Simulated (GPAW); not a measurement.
**Ballistic transport through thiophene-2,5-dithiol between two Al chains, from relaxation to T(E)**

Aim: the conductance of thiophene-2,5-dithiol between two Al chains after relaxation, and whether geometry, basis or functional moves it most.

Main program and level: GPAW 26.7.0; GPAW LCAO, PAW setups; relaxation of the junction within the symmetry of its start, lead ends held, in the first sound run; inputs show where later runs differ.

### 1. Starting point

The cell holds 23 atoms: 14 Al, 3 S, 2 H and 4 C. Cell: a = 16.046 Å, b = 9.000 Å, c = 37.657 Å, α = 90.0°, β = 90.0°, γ = 90.0°. Regions: left lead, 7 atoms (7 Al); channel, 9 atoms (3 S, 2 H and 4 C); right lead, 7 atoms (7 Al). Vacuum lies along a and b. The structure is stacked along c, and the current runs across the ab planes.

### 2. Relaxation

Transmission follows bond lengths closely, so the atoms between the held lead ends are relaxed first, within whatever symmetry the start has.

Contents of run.py:

```python
import json
from ase import Atoms
from ase.constraints import FixAtoms
from ase.optimize import BFGS
from gpaw import GPAW, FermiDirac

device = Atoms(
    ['Al', 'Al', 'Al', 'Al', 'Al', 'Al', 'Al', 'S', 'H', 'C', 'C', 'S', 'C', 'C', 'H', 'S', 'Al', 'Al', 'Al', 'Al', 'Al', 'Al', 'Al'],
    positions=[
        [8.02323, 4.50000, 1.20000],
        [8.02323, 4.50000, 3.60000],
        [8.02323, 4.50000, 6.00000],
        [8.02323, 4.50000, 8.40000],
        [8.02323, 4.50000, 10.80000],
        [8.02323, 4.50000, 13.20000],
        [8.02323, 4.50000, 15.60000],
        [10.20282, 4.50000, 15.89903],
        [12.79647, 4.50000, 17.50412],
        [10.62433, 4.50000, 17.59898],
        [11.90127, 4.50000, 18.11453],
        [9.44004, 4.50000, 18.82838],
        [11.90127, 4.50000, 19.54223],
        [10.62433, 4.50000, 20.05779],
        [12.79647, 4.50000, 20.15264],
        [10.20282, 4.49999, 21.75774],
        [8.02323, 4.50000, 22.05676],
        [8.02323, 4.50000, 24.45676],
        [8.02323, 4.50000, 26.85676],
        [8.02323, 4.50000, 29.25676],
        [8.02323, 4.50000, 31.65676],
        [8.02323, 4.50000, 34.05676],
        [8.02323, 4.50000, 36.45676]],
    cell=[[16.04647, 0.0, 0.0], [0.0, 9.0, 0.0], [0.0, 0.0, 37.65676]],
    pbc=True)

device.set_constraint(FixAtoms([0, 1, 2, 3, 4, 5, 17, 18, 19, 20, 21, 22]))
device.calc = GPAW(mode='lcao', basis='dzp', xc='PBE', h=0.18,
                   kpts={'size': (1, 1, 2), 'gamma': True},
                   symmetry={'tolerance': 1e-3, 'extra_ids': [1, 1, 1, 1, 1, 1, 0, 0, 0, 0, 0, 0, 0, 0, 0, 0, 0, 1, 1, 1, 1, 1, 1]},
                   occupations=FermiDirac(0.1), maxiter=250,
                   mixer=dict(beta=0.1, nmaxold=8, weight=100.0),
                   convergence=dict(density=0.0001), txt='relax.txt')
path = []
opt = BFGS(device, maxstep=0.15)
opt.attach(lambda: path.append((device.get_potential_energy(), device.positions.tolist(), device.get_forces().tolist())))
relaxed = bool(opt.run(fmax=0.05, steps=50))
json.dump(dict(relaxed=relaxed, path=path, positions=device.positions.tolist(), moments=device.get_magnetic_moments().tolist(),
               forces=device.get_forces(apply_constraint=False).tolist()), open('result.json', 'w'))
```

The run is started by

```bash
> OMP_NUM_THREADS=1 OPENBLAS_NUM_THREADS=1 python run.py
```

The log of the run:

```text
Step          Energy          fmax
BFGS:    0      -77.956918        1.675651
BFGS:    1      -78.105544        1.308792
BFGS:    2      -78.283596        0.957056
BFGS:    3      -78.364792        0.792184
BFGS:    4      -78.403364        0.723771
BFGS:    5      -78.444168        0.412478
BFGS:    6      -78.461979        0.368046
BFGS:    7      -78.469259        0.237869
BFGS:    8      -78.472638        0.167440
BFGS:    9      -78.475285        0.128570
BFGS:   10      -78.477277        0.137492
BFGS:   11      -78.478305        0.119802
BFGS:   12      -78.479325        0.092150
BFGS:   13      -78.480235        0.099660
BFGS:   14      -78.481298        0.125965
BFGS:   15      -78.482569        0.098775
[...]
BFGS:   28      -78.531936        0.156757
BFGS:   29      -78.535675        0.100332
BFGS:   30      -78.538888        0.091722
BFGS:   31      -78.539513        0.084148
BFGS:   32      -78.539242        0.074696
BFGS:   33      -78.540324        0.065085
BFGS:   34      -78.540688        0.054155
BFGS:   35      -78.541509        0.022667
```

Elapsed: 30 min, on 1 thread of Arm Neoverse V2, shared host; peak memory 2.4 GiB.

Step by step (22 of 36):

| step | energy less that of the first step (eV) | largest force (eV/Å) |
| --- | --- | --- |
| 1 | 0.0000 | 1.6757 |
| 3 | -0.3285 | 0.9571 |
| 4 | -0.4107 | 0.7922 |
| 6 | -0.4911 | 0.4125 |
| 8 | -0.5163 | 0.2379 |
| 9 | -0.5197 | 0.1674 |
| 11 | -0.5244 | 0.1375 |
| 13 | -0.5267 | 0.0922 |
| 14 | -0.5275 | 0.0997 |
| 16 | -0.5296 | 0.0988 |
| 18 | -0.5314 | 0.1575 |
| 19 | -0.5325 | 0.1227 |
| 21 | -0.5357 | 0.0711 |
| 23 | -0.5378 | 0.1082 |
| 24 | -0.5403 | 0.1253 |
| 26 | -0.5614 | 0.2411 |
| 28 | -0.5781 | 0.2987 |
| 29 | -0.5892 | 0.1568 |
| 31 | -0.5992 | 0.0917 |
| 33 | -0.5994 | 0.0747 |
| 34 | -0.6008 | 0.0651 |
| 36 | -0.6023 | 0.0227 |

The atoms that moved most (Å):

| atom | dx | dy | dz | length |
| --- | --- | --- | --- | --- |
| Al7 | -0.530 | 0.000 | 0.197 | 0.565 |
| Al17 | -0.530 | 0.000 | -0.197 | 0.565 |
| S12 | -0.478 | 0.000 | 0.000 | 0.478 |
| C14 | -0.429 | 0.000 | 0.037 | 0.430 |
| C10 | -0.429 | 0.000 | -0.037 | 0.430 |
| C13 | -0.422 | 0.000 | -0.002 | 0.422 |
| C11 | -0.422 | 0.000 | 0.002 | 0.422 |
| H15 | -0.404 | 0.000 | 0.010 | 0.404 |

The relaxation lowered the energy of the cell by 0.602 eV (energies extrapolated to zero smearing; the optimiser's log prints free energies). The largest force left on a free atom is 0.023 eV/Å.

### 3. Double-zeta polarised basis

Localised orbitals split the wire into layers that couple to their neighbours alone, which is what the Green's function method needs; double zeta with polarisation is the usual level for numbers.

This step: GPAW LCAO, PAW setups; Landauer transmission from Green's functions with principal layers (ASE), zero bias (GPAW 26.7.0).

Contents of run.py:

```python
import json
import numpy as np
from ase import Atoms
from ase.transport.calculators import TransportCalculator
from gpaw import GPAW, FermiDirac
from gpaw.lcao.tools import get_lcao_hamiltonian
from scipy.linalg import eigh

# The junction with lead layers at both ends, along the third cell vector
device = Atoms(
    ['Al', 'Al', 'Al', 'Al', 'Al', 'Al', 'Al', 'S', 'H', 'C', 'C', 'S', 'C', 'C', 'H', 'S', 'Al', 'Al', 'Al', 'Al', 'Al', 'Al', 'Al'],
    positions=[
        [8.02323, 4.50000, 1.20000],
        [8.02323, 4.50000, 3.60000],
        [8.02323, 4.50000, 6.00000],
        [8.02323, 4.50000, 8.40000],
        [8.02323, 4.50000, 10.80000],
        [8.02323, 4.50000, 13.20000],
        [7.49311, 4.50000, 15.79651],
        [9.80741, 4.50000, 15.84867],
        [12.39279, 4.50000, 17.49378],
        [10.19566, 4.50000, 17.56224],
        [11.47918, 4.50000, 18.11670],
        [8.96164, 4.50000, 18.82838],
        [11.47918, 4.50000, 19.54006],
        [10.19566, 4.50000, 20.09453],
        [12.39279, 4.50000, 20.16298],
        [9.80741, 4.49999, 21.80810],
        [7.49311, 4.50000, 21.86025],
        [8.02323, 4.50000, 24.45676],
        [8.02323, 4.50000, 26.85676],
        [8.02323, 4.50000, 29.25676],
        [8.02323, 4.50000, 31.65676],
        [8.02323, 4.50000, 34.05676],
        [8.02323, 4.50000, 36.45676]],
    cell=[[16.04647, 0.0, 0.0], [0.0, 9.0, 0.0], [0.0, 0.0, 37.65676]],
    pbc=True)

# One principal layer of the lead: the first 4 atoms of the device
lead = Atoms(
    ['Al', 'Al', 'Al', 'Al'],
    positions=[
        [8.02323, 4.50000, 1.20000],
        [8.02323, 4.50000, 3.60000],
        [8.02323, 4.50000, 6.00000],
        [8.02323, 4.50000, 8.40000]],
    cell=[[16.04647, 0.0, 0.0], [0.0, 9.0, 0.0], [0.0, 0.0, 9.6]],
    pbc=True)

settings = dict(mode='lcao', basis='dzp', xc='PBE', h=0.2,
                occupations=FermiDirac(0.1), maxiter=250,
                mixer=dict(beta=0.1, nmaxold=8, weight=100.0),
                convergence=dict(density=0.0001))
energies = np.arange(-2, 2 + 1e-9, 0.025)
eta = 0.0001
n1, n2 = 1, 1
# k and -k transmit alike, so half of the mesh across the current serves
mesh = [(i, j) for i in range(n1) for j in range(n2) if (i, j) <= (-i % n1, -j % n2)]
weights = np.array([1 if (i, j) == (-i % n1, -j % n2) else 2 for i, j in mesh]) / (n1 * n2)


def ground_state(atoms, size, txt):
    atoms.calc = GPAW(kpts={'size': size, 'gamma': True}, symmetry={'tolerance': 1e-3}, txt=txt, **settings)
    atoms.get_potential_energy()
    return atoms.calc.get_fermi_level()


def blocks(atoms, fermi, points, nz, cells):
    """H - E_F S and S between cell 0 and the cells above it, at each point across the current."""
    kz = np.arange(nz) / nz
    calc = atoms.calc.fixed_density(kpts=[(*k, z) for k in points for z in kz], symmetry='off', txt=None)
    H, S = get_lcao_hamiltonian(calc)
    H = (H - fermi * S).reshape(len(H), len(points), nz, *S.shape[1:])
    S = S.reshape(H.shape[1:])
    phases = [np.exp(-2j * np.pi * kz * R) / nz for R in cells]
    return [(np.einsum('skzij,z->ksij', H, p), np.einsum('kzij,z->kij', S, p)) for p in phases]


def pair(a, b):
    return np.block([[a, b], [b.T.conj(), a]])


def count_channels(h, s, cells, nk=240):
    """Half the number of times that the lead's bands cross each energy, unfolded to its shortest repeat."""
    b = len(h) // cells
    bands = []
    for k in (np.arange(nk + 1) + 0.5) / nk:
        hk, sk = h[:b, :b].copy(), s[:b, :b].copy()
        for R in range(1, cells):
            phase, block = np.exp(2j * np.pi * k * R), slice(R * b, (R + 1) * b)
            hk += h[:b, block] * phase + (h[:b, block] * phase).T.conj()
            sk += s[:b, block] * phase + (s[:b, block] * phase).T.conj()
        w, u = eigh(sk)
        x = u[:, w > 1e-5] / w[w > 1e-5]**0.5  # drop near-dependent combinations
        bands.append(np.r_[eigh(x.T.conj() @ hk @ x, eigvals_only=True), [1e9] * (w <= 1e-5).sum()])
    below = np.array(bands)[:, :, None] < energies
    return (below[1:] != below[:-1]).sum((0, 1)) / 2


fermi_lead = ground_state(lead, (1, 1, 12), 'lead.txt')
fermi_device = ground_state(device, (1, 1, 2), 'device.txt')
T, channels, eigen, tail, misfit, shifts = [], [], [], 0.0, 0.0, []
for first in range(0, len(mesh), 210):
    points = [(i / n1, j / n2) for i, j in mesh[first:first + 210]]
    (H0k, S0k), (H1k, S1k), (H2k, _) = blocks(lead, fermi_lead, points, 5, range(3))
    [(Hk, Sk)] = blocks(device, fermi_device, points, 2, [0])
    tail = max(tail, abs(H2k).max())
    for H0, S0, H1, S1, H, S in zip(H0k, S0k, H1k, S1k, Hk, Sk):
        n = len(S0)
        # Shift the lead onto the potential of the device's first layer
        shift = ((H[:, 0, 0] - H0[:, 0, 0]) / S0[0, 0]).real.mean()
        shifts.append(shift)
        misfit = max(misfit, abs(H[:, :n, :n] - H0 - shift * S0).max())
        Tk, Ck, Ek = [], [], []
        for s in range(len(H)):
            t = s % len(H0)  # a lead without moments serves both spins
            h1, s1 = pair(H0[t] + shift * S0, H1[t] + shift * S1), pair(S0, S1)
            leads = dict(h1=h1, s1=s1, energies=energies, eta=eta, eta1=eta, eta2=eta)
            calc = TransportCalculator(h=H[s], s=S, eigenchannels=3, **leads)
            Tk.append(calc.get_transmission())
            Ek.append(np.sort(calc.eigenchannels_ne, axis=0)[::-1])
            Ck.append(count_channels(h1, s1, 8))
        T.append(Tk)
        channels.append(Ck)
        eigen.append(Ek)
T, channels = np.array(T), np.array(channels)
mean, open_channels = np.einsum('kse,k->se', T, weights), np.einsum('kse,k->se', channels, weights)

print(f'basis functions: device {len(S)}, principal layer {n}')
print(f'Fermi level: lead {fermi_lead:.4f} eV, device {fermi_device:.4f} eV; lead shifted by {np.mean(shifts):.4f} eV')
print(f'largest coupling past the next layer {tail:.2e} eV, largest misfit of the first layer {misfit:.3f} eV')
print('  E-E_F (eV)   ' + 'T (one spin)  channels')
for e, t, c in zip(energies, mean.T, open_channels.T):
    print(f'{e:10.3f}  ', *[f'{x:11.4e}' for x in t], *[f'{x:9.4f}' for x in c])

kT = 8.617333e-5 * 300
fine = np.linspace(energies[0], energies[-1], 4001)
both = np.exp(np.interp(fine, energies, np.log(np.maximum(mean.sum(0) * 2 / len(mean), 1e-30))))
fermi = lambda mu: 1 / (1 + np.exp(np.clip((fine - mu) / kT, -200, 200)))
slope = fermi(0) * (1 - fermi(0)) / kT
G = np.trapezoid(both * slope, fine) / 2
seebeck = -np.trapezoid(both * slope * fine, fine) / (2 * G * 300) * 1e6
print(f'conductance at 300 K: {G:.5g} G0 a cell; thermopower {seebeck:.4g} uV/K')
bias = [0.1, 0.2, 0.5, 1.0, 1.5, 2.0]
current = [38.74 * np.trapezoid(both * (fermi(V / 2) - fermi(-V / 2)), fine) for V in bias]
for V, I in zip(bias, current):
    print(f'current from the zero-bias T(E) at {V} V: {I:.5g} uA')
zero = abs(energies).argmin()
json.dump(dict(energies=energies.tolist(), T=mean.tolist(), channels=open_channels.tolist(), G=G, seebeck=seebeck,
               bias=bias, current=current, tail=tail, misfit=misfit, shift=np.mean(shifts), n_device=len(S), n_lead=n,
               fermi=[fermi_lead, fermi_device], energy=device.get_potential_energy(),
               moments=device.get_magnetic_moments().tolist(), mesh=mesh, weights=weights.tolist(),
               T_k=T[:, :, zero].tolist(), eigen=np.array(eigen[0]).tolist()), open('result.json', 'w'))
```

The log of the run:

```text
basis functions: device 283, principal layer 52
Fermi level: lead -3.5886 eV, device -3.5178 eV; lead shifted by 0.0184 eV
largest coupling past the next layer 1.29e-15 eV, largest misfit of the first layer 0.086 eV
  E-E_F (eV)   T (one spin)  channels
    -2.000    2.2201e-03    1.0000
    -1.975    2.2621e-03    1.0000
    -1.950    2.3123e-03    1.0000
    -1.925    2.3710e-03    1.0000
    -1.900    2.4384e-03    1.0000
    -1.875    2.5148e-03    1.0000
    -1.850    2.6003e-03    1.0000
    -1.825    2.6947e-03    1.0000
    -1.800    2.7979e-03    1.0000
    -1.775    2.9091e-03    1.0000
    -1.750    3.0269e-03    1.0000
    -1.725    3.1491e-03    1.0000
    -1.700    3.2719e-03    1.0000
    -1.675    3.3897e-03    1.0000
    -1.650    3.4939e-03    1.0000
    -1.625    3.5718e-03    1.0000
[...]
1.825    4.1722e-01    3.0000
     1.850    4.2765e-01    3.0000
     1.875    4.3718e-01    3.0000
     1.900    4.4573e-01    3.0000
     1.925    4.5320e-01    3.0000
     1.950    4.5950e-01    3.0000
     1.975    4.6457e-01    3.0000
     2.000    4.6835e-01    3.0000
conductance at 300 K: 0.21467 G0 a cell; thermopower 26.88 uV/K
current from the zero-bias T(E) at 0.1 V: 1.6786 uA
current from the zero-bias T(E) at 0.2 V: 3.4953 uA
current from the zero-bias T(E) at 0.5 V: 10.82 uA
current from the zero-bias T(E) at 1.0 V: 14.67 uA
current from the zero-bias T(E) at 1.5 V: 15.947 uA
current from the zero-bias T(E) at 2.0 V: 17.473 uA
```

Run time: 93 s. Hardware: 1 thread; peak memory 1.9 GiB.

Numbers from this step:

* conductance: 0.2147 G₀
* largest coupling past the next principal layer: 1.29e-15 eV
* largest misfit of the first principal layer: 0.08610 eV
* shift that aligns the lead: 0.01839 eV
* basis functions of the junction: 283
* basis functions of a principal layer: 52
* transmission at the Fermi level (one spin): 0.2117
* open channels of the lead at the Fermi level (one spin): 2

One spin. The transmission, zone mean by energy, zero at the Fermi level:

| energy (eV) | transmission, zone mean |
| --- | --- |
| -2.000 | 0.00222 |
| -1.800 | 0.00280 |
| -1.600 | 0.00361 |
| -1.400 | 1.6e-4 |
| -1.200 | 2.1e-11 |
| -1.000 | 1.5e-12 |
| -0.800 | 1.1e-12 |
| -0.600 | 2.5e-12 |
| -0.400 | 6.3e-9 |
| -0.325 | 0.592 |
| -0.200 | 0.903 |
| -0.175 | 0.976 |
| 0.000 | 0.212 |
| 0.200 | 0.109 |
| 0.400 | 0.0717 |
| 0.600 | 0.0645 |
| 0.800 | 0.0712 |
| 1.000 | 0.0940 |
| 1.200 | 0.137 |
| 1.400 | 0.205 |
| 1.600 | 0.302 |
| 1.800 | 0.406 |
| 2.000 | 0.468 |

Crossings of the lead's bands, unfolded to its shortest repeat. The open channels, zone mean by energy, zero at the Fermi level:

| energy (eV) | open channels, zone mean |
| --- | --- |
| -2.000 | 1 |
| -1.800 | 1 |
| -1.600 | 1 |
| -1.400 | 1 |
| -1.200 | 0 |
| -1.000 | 0 |
| -0.800 | 0 |
| -0.600 | 0 |
| -0.400 | 0 |
| -0.200 | 2 |
| 0.000 | 2 |
| 0.200 | 2 |
| 0.400 | 2 |
| 0.600 | 2 |
| 0.800 | 2 |
| 1.000 | 3 |
| 1.200 | 3 |
| 1.400 | 3 |
| 1.600 | 3 |
| 1.800 | 3 |
| 2.000 | 3 |

Not self-consistent under bias; the bias window is split evenly. Table of current through one cell, from the zero-bias transmission by bias:

| bias (V) | current through one cell, from the zero-bias transmission (μA) |
| --- | --- |
| 0.100 | 1.68 |
| 0.200 | 3.50 |
| 0.500 | 10.8 |
| 1.000 | 14.7 |
| 1.500 | 15.9 |
| 2.000 | 17.5 |

Table of transmission of the three most open eigenchannels by energy, zero at the Fermi level:

| energy (eV) | channel 1 | channel 2 | channel 3 |
| --- | --- | --- | --- |
| -2.000 | 0.00222 | 0 | 0 |
| -1.900 | 0.00244 | 0 | 0 |
| -1.800 | 0.00280 | 0 | 0 |
| -1.700 | 0.00327 | 0 | 0 |
| -1.600 | 0.00361 | 0 | 0 |
| -1.500 | 0.00274 | 0 | 0 |
| -1.400 | 1.6e-4 | 0 | 0 |
| -1.300 | 4.0e-4 | 0 | 0 |
| -1.200 | 2.1e-11 | 0 | 0 |
| -1.100 | 3.3e-12 | 0 | 0 |
| -1.000 | 1.4e-12 | 0 | 0 |
| -0.900 | 0 | 0 | 0 |
| -0.800 | 0 | 0 | 0 |
| -0.700 | 1.2e-12 | 0 | 0 |
| -0.600 | 2.4e-12 | 0 | 0 |
| -0.500 | 5.4e-11 | 7.6e-12 | 0 |
| -0.400 | 6.2e-9 | 1.2e-10 | 1.2e-12 |
| -0.300 | 0.127 | 0.0812 | 2.2e-12 |
| -0.200 | 0.768 | 0.134 | 0 |
| -0.100 | 0.186 | 0.107 | 0 |
| 0.000 | 0.182 | 0.0292 | 0 |
| 0.100 | 0.141 | 0.0112 | 0 |
| 0.200 | 0.104 | 0.00485 | 0 |
| 0.300 | 0.0822 | 0.00236 | 0 |
| 0.400 | 0.0704 | 0.00126 | 0 |
| 0.500 | 0.0652 | 7.1e-4 | 1.4e-12 |
| 0.600 | 0.0641 | 4.2e-4 | 3.6e-12 |
| 0.700 | 0.0661 | 2.5e-4 | 1.3e-11 |
| 0.800 | 0.0710 | 1.5e-4 | 7.4e-11 |
| 0.900 | 0.0790 | 1.0e-4 | 1.4e-9 |
| 1.000 | 0.0906 | 0.00306 | 3.2e-4 |
| 1.100 | 0.107 | 0.00568 | 5.4e-4 |
| 1.200 | 0.128 | 0.00792 | 7.2e-4 |
| 1.300 | 0.157 | 0.0101 | 9.2e-4 |
| 1.400 | 0.192 | 0.0124 | 0.00113 |
| 1.500 | 0.235 | 0.0149 | 0.00138 |
| 1.600 | 0.283 | 0.0177 | 0.00164 |
| 1.700 | 0.333 | 0.0210 | 0.00194 |
| 1.800 | 0.379 | 0.0249 | 0.00226 |
| 1.900 | 0.414 | 0.0296 | 0.00262 |
| 2.000 | 0.430 | 0.0353 | 0.00300 |

Couplings past the next layer reach 1.3e-15 eV, small enough to drop; the matrix elements of the cell's first layer differ from the bulk lead's by up to 0.086 eV. That layer keeps its own values in the calculation, and only beyond it is the lead taken as perfect. The Fermi levels of lead and junction count from different zeros of potential, one for each periodic cell; with both set to zero, the small remaining shift is what aligns them. By hand: G = 0.2147 × 77.48 μS = 16.6 μS, a resistance of 60.1 kΩ; at 0.1 V a linear junction would pass 1.66 μA, and the integral over the bias window gives 1.68 μA.

(Continued in part 2 of 3.)

[Logs are printed without paths, hosts, clocks, repeated set-up lines and the standing remarks that a program may print on its own settings, such as how far it seeks lower states.]

[Hosts, paths, dates, database ids (printed as entryN), source tags and the programs' standing remarks are cut or masked in the printed files.]
